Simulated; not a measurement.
Consider the energy of one form of CoO over another. The value is E(A) − E(B), in meV per atom.

A: CoO (I-4m2), 4 atoms in the cell; this is a structure built by hand that this text hasn't matched to a measured one; metallic (partly filled levels) with PBE; spin state with PBE: moments up on 1 and down on 1 atoms, net moment 0.0 μB a cell, k-point mesh 10×10×8 on the run's own vectors.
```yaml
crystal:
  lattice:
    - [3.20467, 0.00000, 0.00000]
    - [0.00000, 3.20467, 0.00000]
    - [0.00000, 0.00000, 4.40527]
  atoms:
    - { symbol: Co, position: [0.00000, 0.00000, 0.00000] }
    - { symbol: O, position: [0.50000, 0.00000, 0.25000] }
    - { symbol: Co, position: [0.50000, 0.50000, 0.50000] }
    - { symbol: O, position: [0.00000, 0.50000, 0.75000] }
```
Directions of the spins with PBE, in the order of the atoms (0 for none): + 0 - 0.

B: CoO (R-3m), 4 atoms in the cell; metallic (partly filled levels) with PBE; spin state with PBE: moments up on 1 and down on 1 atoms, net moment 0.0 μB a cell, k-point mesh 14×14×14 on the run's own vectors.
```xyz
4
Lattice="-1.4135 2.4482 0.0000 -2.8269 0.0000 0.0000 -1.4135 0.8161 5.3378" Properties=species:S:1:pos:R:3 pbc="T T T"
Co    -1.4135     0.8161     5.3378
O     -4.2404     2.4482     4.0033
Co    -2.8269     1.6321     2.6689
O     -1.4135     0.8161     1.3344
```
Directions of the spins with PBE, in the order of the atoms (0 for none): + 0 - 0.

All numbers come from an electronic-structure code, plane waves with PAW, the program's default PAW set, cutoff 420 eV, 500 eV for r2SCAN. The structures are at rest with PBE; other levels are single points on them. HSE06 runs on coarser k-point meshes, mended by the PBE difference between the two meshes. Neutral cells; Fermi-Dirac smearing of at most 0.05 eV in the solids, energies taken to zero width. The lattices are those relaxed with PBE, so at other levels the solids can be strained, which adds to the spread. A dispersion term (D3(BJ), or D4 for r2SCAN) was computed beside these levels and is taken off wherever the name lacks it. The PAW files were made for PBE and serve at the other functionals too. Space groups of crystals are read within 0.01 Å. No zero-point or thermal terms. The d electrons get no Hubbard U. No search over spin orders was made beyond those shown. The state moves with the level: A is free of partly filled levels with r2SCAN but metallic or partly filled with PBE. The state moves with the level: A is free of partly filled levels with HSE06 but metallic or partly filled with PBE; B is free of partly filled levels with HSE06 but metallic or partly filled with PBE. The spin orders are those of the cells' starts and needn't be alike or lowest, so part of the difference is magnetic.

Give the value at the level r2SCAN.

-108 meV/atom for A less B, so CoO (I-4m2) (A) lies lower.

List the value at the remaining levels and say how far they part.


| Functional | value (meV/atom) | less r2SCAN |
|---|---|---|
| HSE06 | -110 | -2 |

The levels shown span only 2 meV/atom, too little to tell them apart.
